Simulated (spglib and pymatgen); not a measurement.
Film: CrB4, Immm (No. 71), a = 2.8497 Å, b = 4.7325 Å, c = 5.4598 Å, α = β = γ = 90.00°.

Substrate: SrTiO3, Pm-3m (No. 221), a = b = c = 3.9127 Å, α = β = γ = 90.00°; face (110).

**Question.** Find a small coincidence cell for low-index faces of CrB4 on SrTiO3 (110), and its misfit.

**Answer.** This is not unique; one that fits is lattice matching after Zur and McGill, cells up to 250 Å², about 3 % in length and 1 % in angle, strain as put on the film; geometry alone, chemistry at the interface ignored.

| film face | film meshes | substrate meshes | area (Å²) | side 1 (Å) | side 2 (Å) | angle (°) | strain 1 (%) | strain 2 (%) |
|---|---|---|---|---|---|---|---|---|
| (100) | 5 | 6 | 129.9 | 5.53 | 23.48 | 90.0 | +1.3 | -0.8 |
| (010) | 4 | 3 | 65.0 | 5.53 | 11.74 | 90.0 | +1.3 | +3.0 |
| (001) | 10 | 6 | 129.9 | 5.53 | 23.48 | 90.0 | -2.9 | -0.8 |
| (110) | 7 | 5 | 108.3 | 3.91 | 27.67 | 90.0 | +0.8 | +1.8 |

SrTiO3: Coordinates from mp-5229 of the Materials Project (computed, not measured).

Structure: Materials Project mp-27710, relaxed with DFT. By spglib and pymatgen, symprec 0.01 Å.
